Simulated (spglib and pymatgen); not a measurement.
**K$_{2}$Ge$_{2}$Pb$_{2}$O$_{7}$: a form to analyse**

```
CELL_PARAMETERS angstrom
      5.88560     0.00000     0.00000
     -2.94280     5.09708     0.00000
      0.00000     0.00000     8.10864
ATOMIC_POSITIONS crystal
  K  0.66667 0.33333 0.92037
  K  0.33333 0.66667 0.07963
  Ge 0.00000 0.00000 0.27736
  Ge 0.00000 0.00000 0.72264
  Pb 0.33333 0.66667 0.61823
  Pb 0.66667 0.33333 0.38177
  O  0.82007 0.14843 0.20897
  O  0.17993 0.85157 0.79103
  O  0.85157 0.67164 0.20897
  O  0.14843 0.32836 0.79103
  O  0.32836 0.17993 0.20897
  O  0.67164 0.82007 0.79103
  O  0.00000 0.00000 0.50000
```

Problem. Compute the reciprocal basis b1, b2, b3 (a_i·b_j = 2π δ_ij).

Solution. rows in 1/Å:
```
1.0676  0.6164  0.0000
0.0000  1.2327  0.0000
0.0000  0.0000  0.7749
```

Zone volume 1.020 Å⁻³.

Problem. Reduce the Γ-centred 12×12×6 Monkhorst–Pack mesh by symmetry and time reversal: how many points are left?

Solution. 152 of 864.

Problem. Which high-symmetry points and path would a band plot use?

Solution. This is not unique; one that fits is the path of Hinuma et al. (seekpath, lattice type hP1): Γ–M, M–K, K–Γ, Γ–A, A–L, L–H, H–A, L–M, H–K, K–H_2.

| point | k1 | k2 | k3 |
|---|---|---|---|
| Γ | 0.0000 | 0.0000 | 0.0000 |
| M | 0.5000 | 0.0000 | 0.0000 |
| K | 0.3333 | 0.3333 | 0.0000 |
| A | 0.0000 | 0.0000 | 0.5000 |
| L | 0.5000 | 0.0000 | 0.5000 |
| H | 0.3333 | 0.3333 | 0.5000 |
| H_2 | 0.3333 | 0.3333 | -0.5000 |

The structure is the DFT-relaxed one (GGA, GGA+U or r2SCAN) of Materials Project entry mp-608014. By spglib and pymatgen, symprec 0.01 Å.
